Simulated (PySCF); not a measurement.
PySCF input for ClGeH3Zn, SMILES [Cl][Zn][GeH3], M06-2X/def2-TZVPD. The structure is a stationary point at B3LYP-D3(BJ)/def2-SVP. The structure was generated by enumeration; whether it is a known compound was not checked.

```python
import numpy as np
from pyscf import gto, scf, dft, lo
from pyscf.data import radii
from pyscf.prop.polarizability import rks as pol

mol = gto.M(
    atom='''
    Zn   -0.00000000    0.00000000   -0.59739347
    Cl    0.00000000   -0.00000000   -2.73007463
    Ge    0.00000000   -0.00000000    1.79003815
    H     1.24652053    0.71967896    2.35061737
    H    -1.24652054    0.71967897    2.35061737
    H    -0.00000000   -1.43935793    2.35061737
    ''',
    basis='def2-TZVPD',
    charge=0,
    spin=0,
    symmetry=True,
    max_memory=1600,
    verbose=4,
)
mf = dft.RKS(mol, xc='m06-2x').density_fit(auxbasis='def2-universal-jkfit')
mf.grids.level = 4
mf.conv_tol = 1e-10
mf.max_cycle = 100
mf.kernel()
mf.analyze()

# [left out here: the lines that compute and print the populations, bond orders and multipoles]
```

Output:

```
[...]
MO #95 (A' #65), energy= 0.647806298571551 occ= 0
MO #96 (A" #31), energy= 0.654246101641219 occ= 0
MO #97 (A' #66), energy= 0.65424720654317 occ= 0
MO #98 (A" #32), energy= 0.673633027950538 occ= 0
MO #99 (A' #67), energy= 0.673633721725963 occ= 0
MO #100 (A' #68), energy= 0.743923981463224 occ= 0
MO #101 (A" #33), energy= 0.74392407768288 occ= 0
MO #102 (A' #69), energy= 0.766636824791378 occ= 0
MO #103 (A' #70), energy= 0.772789903910735 occ= 0
MO #104 (A' #71), energy= 0.855008640568087 occ= 0
MO #105 (A' #72), energy= 1.03050904904175 occ= 0
MO #106 (A" #34), energy= 1.03679079819738 occ= 0
MO #107 (A" #35), energy= 1.04972643054904 occ= 0
MO #108 (A' #73), energy= 1.04972959241992 occ= 0
MO #109 (A" #36), energy= 1.12057772726023 occ= 0
MO #110 (A' #74), energy= 1.12058410205708 occ= 0
MO #111 (A' #75), energy= 1.15488158306145 occ= 0
MO #112 (A" #37), energy= 1.18352815702415 occ= 0
MO #113 (A' #76), energy= 1.18353533077397 occ= 0
MO #114 (A' #77), energy= 1.25382692501006 occ= 0
MO #115 (A" #38), energy= 1.25382881197378 occ= 0
MO #116 (A" #39), energy= 1.26723200426415 occ= 0
MO #117 (A' #78), energy= 1.26723376971481 occ= 0
MO #118 (A' #79), energy= 1.27849168714119 occ= 0
MO #119 (A' #80), energy= 1.3764998711024 occ= 0
MO #120 (A" #40), energy= 1.41775321547888 occ= 0
MO #121 (A' #81), energy= 1.41775377160602 occ= 0
MO #122 (A' #82), energy= 1.6190450873186 occ= 0
MO #123 (A' #83), energy= 1.85463297179374 occ= 0
MO #124 (A" #41), energy= 1.85463739282865 occ= 0
MO #125 (A' #84), energy= 1.91103980777311 occ= 0
MO #126 (A" #42), energy= 1.93380455724808 occ= 0
MO #127 (A' #85), energy= 1.93380495175928 occ= 0
MO #128 (A" #43), energy= 1.95353137598727 occ= 0
MO #129 (A" #44), energy= 1.9736544503868 occ= 0
MO #130 (A' #86), energy= 1.97366280272119 occ= 0
MO #131 (A' #87), energy= 2.02779476750624 occ= 0
MO #132 (A" #45), energy= 2.02779481449158 occ= 0
MO #133 (A' #88), energy= 2.09230354823288 occ= 0
MO #134 (A' #89), energy= 2.14312934081574 occ= 0
MO #135 (A" #46), energy= 2.14313269665023 occ= 0
MO #136 (A" #47), energy= 2.14583471626892 occ= 0
MO #137 (A' #90), energy= 2.14583485704586 occ= 0
MO #138 (A" #48), energy= 2.24587914666282 occ= 0
MO #139 (A' #91), energy= 2.24587942394691 occ= 0
MO #140 (A' #92), energy= 2.37503278802384 occ= 0
MO #141 (A" #49), energy= 2.37503280726689 occ= 0
MO #142 (A' #93), energy= 2.40324983837531 occ= 0
MO #143 (A' #94), energy= 2.43077273309089 occ= 0
MO #144 (A" #50), energy= 2.44116759765838 occ= 0
MO #145 (A' #95), energy= 2.44117469404659 occ= 0
MO #146 (A' #96), energy= 2.4956390199029 occ= 0
MO #147 (A" #51), energy= 2.49859675743283 occ= 0
MO #148 (A' #97), energy= 2.49859809787077 occ= 0
MO #149 (A' #98), energy= 2.72879021349429 occ= 0
MO #150 (A" #52), energy= 2.76969858166645 occ= 0
MO #151 (A' #99), energy= 2.76970483169696 occ= 0
MO #152 (A' #100), energy= 2.8687761756301 occ= 0
MO #153 (A" #53), energy= 2.86878959047345 occ= 0
MO #154 (A' #101), energy= 2.929606457318 occ= 0
MO #155 (A" #54), energy= 2.99523973782313 occ= 0
MO #156 (A' #102), energy= 2.99524177797158 occ= 0
MO #157 (A' #103), energy= 3.01397475584837 occ= 0
MO #158 (A' #104), energy= 3.9772383114265 occ= 0
MO #159 (A' #105), energy= 4.44053648324987 occ= 0
MO #160 (A" #55), energy= 4.46950148260534 occ= 0
MO #161 (A' #106), energy= 4.4695075484283 occ= 0
MO #162 (A' #107), energy= 4.89252088708194 occ= 0
MO #163 (A" #56), energy= 4.89252462895557 occ= 0
MO #164 (A" #57), energy= 5.04275665075628 occ= 0
MO #165 (A' #108), energy= 5.04275674948144 occ= 0
MO #166 (A' #109), energy= 5.45788254068442 occ= 0
MO #167 (A' #110), energy= 5.70862298253084 occ= 0
MO #168 (A" #58), energy= 6.60046882031966 occ= 0
MO #169 (A' #111), energy= 6.60049725555008 occ= 0
MO #170 (A" #59), energy= 6.60487814625163 occ= 0
MO #171 (A' #112), energy= 6.60487990089086 occ= 0
MO #172 (A' #113), energy= 6.61447324006632 occ= 0
MO #173 (A" #60), energy= 6.61447324236367 occ= 0
MO #174 (A' #114), energy= 6.66972226955354 occ= 0
MO #175 (A' #115), energy= 10.8921974517385 occ= 0
MO #176 (A" #61), energy= 10.8921974526671 occ= 0
MO #177 (A' #116), energy= 11.0795188583388 occ= 0
MO #178 (A' #117), energy= 25.1849939533441 occ= 0
 ** Mulliken pop on meta-lowdin orthogonal AOs  **
 ** Mulliken pop  **
pop of  0 Zn 1s           1.99998
pop of  0 Zn 2s           1.99971
pop of  0 Zn 3s           1.99890
pop of  0 Zn 4s           0.87188
pop of  0 Zn 5s           0.00664
pop of  0 Zn 6s           0.00205
pop of  0 Zn 2px          1.99997
pop of  0 Zn 2py          1.99997
pop of  0 Zn 2pz          1.99997
pop of  0 Zn 3px          1.99992
pop of  0 Zn 3py          1.99992
pop of  0 Zn 3pz          1.99994
pop of  0 Zn 4px          0.00982
pop of  0 Zn 4py          0.00982
pop of  0 Zn 4pz          0.02031
pop of  0 Zn 5px          0.00249
pop of  0 Zn 5py          0.00249
pop of  0 Zn 5pz          0.01742
pop of  0 Zn 6px          0.00065
pop of  0 Zn 6py          0.00065
pop of  0 Zn 6pz          0.00028
pop of  0 Zn 7px          0.00008
pop of  0 Zn 7py          0.00008
pop of  0 Zn 7pz          0.00026
pop of  0 Zn 3dxy         1.99948
pop of  0 Zn 3dyz         1.99741
pop of  0 Zn 3dz^2        1.97451
pop of  0 Zn 3dxz         1.99741
pop of  0 Zn 3dx2-y2      1.99948
pop of  0 Zn 4dxy         0.00003
pop of  0 Zn 4dyz         0.00110
pop of  0 Zn 4dz^2        0.00114
pop of  0 Zn 4dxz         0.00110
pop of  0 Zn 4dx2-y2      0.00003
pop of  0 Zn 5dxy         0.00044
pop of  0 Zn 5dyz         0.00120
pop of  0 Zn 5dz^2        0.00077
pop of  0 Zn 5dxz         0.00120
pop of  0 Zn 5dx2-y2      0.00044
pop of  0 Zn 6dxy         0.00010
pop of  0 Zn 6dyz         0.00038
pop of  0 Zn 6dz^2        0.00039
pop of  0 Zn 6dxz         0.00038
pop of  0 Zn 6dx2-y2      0.00010
pop of  0 Zn 4f-3         0.00000
pop of  0 Zn 4f-2         0.00000
pop of  0 Zn 4f-1         0.00000
pop of  0 Zn 4f+0         0.00000
pop of  0 Zn 4f+1         0.00000
pop of  0 Zn 4f+2         0.00000
pop of  0 Zn 4f+3         0.00000
pop of  1 Cl 1s           1.99999
pop of  1 Cl 2s           1.99975
pop of  1 Cl 3s           1.95096
pop of  1 Cl 4s           0.00660
pop of  1 Cl 5s           0.00054
pop of  1 Cl 6s           0.00036
pop of  1 Cl 2px          1.99998
pop of  1 Cl 2py          1.99998
pop of  1 Cl 2pz          1.99997
pop of  1 Cl 3px          1.97308
pop of  1 Cl 3py          1.97308
pop of  1 Cl 3pz          1.77612
pop of  1 Cl 4px          0.00293
pop of  1 Cl 4py          0.00293
pop of  1 Cl 4pz          0.00201
pop of  1 Cl 5px          0.00004
pop of  1 Cl 5py          0.00004
pop of  1 Cl 5pz          0.00178
pop of  1 Cl 6px          0.00015
pop of  1 Cl 6py          0.00015
pop of  1 Cl 6pz          0.00092
pop of  1 Cl 7px          0.00005
pop of  1 Cl 7py          0.00005
pop of  1 Cl 7pz          0.00031
pop of  1 Cl 3dxy         0.00002
pop of  1 Cl 3dyz         0.00415
pop of  1 Cl 3dz^2        0.00985
pop of  1 Cl 3dxz         0.00415
pop of  1 Cl 3dx2-y2      0.00002
pop of  1 Cl 4dxy         0.00000
pop of  1 Cl 4dyz         0.00172
pop of  1 Cl 4dz^2        0.00080
pop of  1 Cl 4dxz         0.00172
pop of  1 Cl 4dx2-y2      0.00000
pop of  1 Cl 5dxy         0.00000
pop of  1 Cl 5dyz         0.00070
pop of  1 Cl 5dz^2        0.00113
pop of  1 Cl 5dxz         0.00070
pop of  1 Cl 5dx2-y2      0.00000
pop of  1 Cl 4f-3         0.00000
pop of  1 Cl 4f-2         0.00000
pop of  1 Cl 4f-1         0.00023
pop of  1 Cl 4f+0         0.00064
pop of  1 Cl 4f+1         0.00023
pop of  1 Cl 4f+2         0.00000
pop of  1 Cl 4f+3         0.00000
pop of  2 Ge 1s           1.99998
pop of  2 Ge 2s           1.99964
pop of  2 Ge 3s           1.99866
pop of  2 Ge 4s           1.22846
pop of  2 Ge 5s           0.00482
pop of  2 Ge 6s           0.00243
pop of  2 Ge 7s           0.00141
pop of  2 Ge 2px          1.99996
pop of  2 Ge 2py          1.99996
pop of  2 Ge 2pz          1.99996
pop of  2 Ge 3px          1.99985
pop of  2 Ge 3py          1.99985
pop of  2 Ge 3pz          1.99985
pop of  2 Ge 4px          0.87778
pop of  2 Ge 4py          0.87778
pop of  2 Ge 4pz          1.14863
pop of  2 Ge 5px          0.00385
pop of  2 Ge 5py          0.00385
pop of  2 Ge 5pz          0.00205
pop of  2 Ge 6px          0.00022
pop of  2 Ge 6py          0.00022
pop of  2 Ge 6pz          0.00026
pop of  2 Ge 3dxy         1.99973
pop of  2 Ge 3dyz         1.99976
pop of  2 Ge 3dz^2        1.99982
pop of  2 Ge 3dxz         1.99976
pop of  2 Ge 3dx2-y2      1.99973
pop of  2 Ge 4dxy         0.00296
pop of  2 Ge 4dyz         0.00102
pop of  2 Ge 4dz^2        0.00766
pop of  2 Ge 4dxz         0.00102
pop of  2 Ge 4dx2-y2      0.00296
pop of  2 Ge 5dxy         0.00117
pop of  2 Ge 5dyz         0.00060
pop of  2 Ge 5dz^2        0.00805
pop of  2 Ge 5dxz         0.00060
pop of  2 Ge 5dx2-y2      0.00117
pop of  2 Ge 6dxy         0.00014
pop of  2 Ge 6dyz         0.00070
pop of  2 Ge 6dz^2        0.00054
pop of  2 Ge 6dxz         0.00070
pop of  2 Ge 6dx2-y2      0.00014
pop of  2 Ge 7dxy         0.00002
pop of  2 Ge 7dyz         0.00052
pop of  2 Ge 7dz^2        0.00029
pop of  2 Ge 7dxz         0.00052
pop of  2 Ge 7dx2-y2      0.00002
pop of  2 Ge 4f-3         0.00064
pop of  2 Ge 4f-2         0.00002
pop of  2 Ge 4f-1         0.00012
pop of  2 Ge 4f+0         0.00134
pop of  2 Ge 4f+1         0.00012
pop of  2 Ge 4f+2         0.00002
pop of  2 Ge 4f+3         0.00000
pop of  3 H 1s            1.05316
pop of  3 H 2s            0.00240
pop of  3 H 3s            0.00035
pop of  3 H 2px           0.00149
pop of  3 H 2py           0.00069
pop of  3 H 2pz           0.00054
pop of  3 H 3px           0.00052
pop of  3 H 3py           0.00065
pop of  3 H 3pz           0.00038
pop of  4 H 1s            1.05317
pop of  4 H 2s            0.00240
pop of  4 H 3s            0.00035
pop of  4 H 2px           0.00149
pop of  4 H 2py           0.00069
pop of  4 H 2pz           0.00054
pop of  4 H 3px           0.00052
pop of  4 H 3py           0.00065
pop of  4 H 3pz           0.00038
pop of  5 H 1s            1.05316
pop of  5 H 2s            0.00240
pop of  5 H 3s            0.00035
pop of  5 H 2px           0.00029
pop of  5 H 2py           0.00189
pop of  5 H 2pz           0.00054
pop of  5 H 3px           0.00071
pop of  5 H 3py           0.00046
pop of  5 H 3pz           0.00038
 [note: PySCF takes these on meta-Lowdin orbitals]
 ** Mulliken atomic charges  **
charge of    0Zn =      1.07966
charge of    1Cl =     -0.71782
charge of    2Ge =     -0.18131
charge of    3H =     -0.06018
charge of    4H =     -0.06018
charge of    5H =     -0.06018
Dipole moment(X, Y, Z, Debye): -0.00000,  0.00000,  2.14734
Mulliken charges [ 0.4329 -0.3878 -0.3089  0.0879  0.0879  0.0879] spin [0. 0. 0. 0. 0. 0.]
lowdin charges [ 0.2843 -0.1906  0.495  -0.1962 -0.1962 -0.1962] spin [0. 0. 0. 0. 0. 0.]
meta_lowdin charges [ 1.0797 -0.7178 -0.1813 -0.0602 -0.0602 -0.0602] spin [0. 0. 0. 0. 0. 0.]
IAO charges [ 1.1766 -0.7619 -0.1566 -0.086  -0.086  -0.086 ] spin [0. 0. 0. 0. 0. 0.]
bond order Zn1-Cl2: Mayer 0.952, Wiberg (Lowdin) 1.665
bond order Zn1-Ge3: Mayer 0.985, Wiberg (Lowdin) 0.921
bond order Cl2-Ge3: Mayer 0.042, Wiberg (Lowdin) 0.175
bond order Zn1-H4: Mayer 0.008, Wiberg (Lowdin) 0.141
bond order Ge3-H4: Mayer 0.890, Wiberg (Lowdin) 1.015
bond order Zn1-H5: Mayer 0.008, Wiberg (Lowdin) 0.141
bond order Ge3-H5: Mayer 0.890, Wiberg (Lowdin) 1.015
bond order H4-H5: Mayer -0.005, Wiberg (Lowdin) 0.142
bond order Zn1-H6: Mayer 0.008, Wiberg (Lowdin) 0.141
bond order Ge3-H6: Mayer 0.890, Wiberg (Lowdin) 1.015
bond order H4-H6: Mayer -0.005, Wiberg (Lowdin) 0.142
bond order H5-H6: Mayer -0.005, Wiberg (Lowdin) 0.142
dipole / D [-0.      0.      2.1473] traceless quadrupole (Buckingham) / D A [[  6.1894  -0.      -0.    ]
 [ -0.       6.1894   0.    ]
 [ -0.       0.     -12.3789]]
ESP charges [ 0.5609 -0.3976 -0.1508 -0.0038 -0.0038 -0.0049]
Isotropic polarizability 76.004450969
Polarizability anisotropy 42.3408931147
```

The run converged.
